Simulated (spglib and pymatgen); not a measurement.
# Rb$_{2}$GeSe$_{3}$ in C2/m

Space group C2/m (No. 12); a = 13.990 Å, b = 7.205 Å, c = 10.070 Å, α = 90.00°, β = 124.31°, γ = 90.00°

```tsv
atom	site	symmetry	x	y	z
Rb	4i	m	0.3112	0.5000	0.1810
Rb	4i	m	0.0876	0.5000	0.3708
Ge	4i	m	0.1196	0.0000	0.1849
Se	4i	m	0.2989	0.0000	0.2247
Se	4g	2	0.0000	0.2482	0.0000
Se	4i	m	0.1124	0.0000	0.4077
```

Problem. Do the factor-group analysis of the Γ-point phonons.

Solution. Point group 2/m, 12 atoms in the primitive cell, 36 modes. Γ = 11Ag + 7Bg + 6Au + 12Bu. Acoustic: Au + 2Bu. IR active: 5Au + 10Bu. Raman active: 11Ag + 7Bg. Silent: none. (Labels as in phonopy's character tables, standard setting.)

Structure: Materials Project mp-9794, relaxed with DFT. Worked out with spglib and pymatgen to 0.01 Å.
